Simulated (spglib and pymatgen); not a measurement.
KGe: one structure

Space group I4₁/acd, origin choice 1 (No. 142); a = 10.7024 Å, b = 10.7024 Å, c = 17.3948 Å, α = 90.00°, β = 90.00°, γ = 90.00°

```json
[
 {"atom": "K", "site": "16e", "symmetry": ".2.", "x": "0.2500", "y": "0.3588", "z": "0.1250"},
 {"atom": "K", "site": "16f", "symmetry": "..2", "x": "0.1223", "y": "0.1223", "z": "0.2500"},
 {"atom": "Ge", "site": "32g", "symmetry": "1", "x": "0.0628", "y": "0.1027", "z": "0.0520"}
]
```

Primitive lattice vectors (Å):
```
-5.3512   5.3512   8.6974
 5.3512  -5.3512   8.6974
 5.3512   5.3512  -8.6974
```

### Question
Compute the reciprocal basis b1, b2, b3 (a_i·b_j = 2π δ_ij).

### Answer
rows in 1/Å:
```
0.0000  0.5871  0.3612
0.5871  0.0000  0.3612
0.5871  0.5871  0.0000
```

Zone volume 0.2490 Å⁻³.

### Question
Reduce the Γ-centred 3×3×3 Monkhorst–Pack mesh by symmetry and time reversal: how many points are left?

### Answer
6 of 27.

Coordinates from mp-1201758 of the Materials Project (computed, not measured). Worked out with spglib and pymatgen to 0.01 Å.
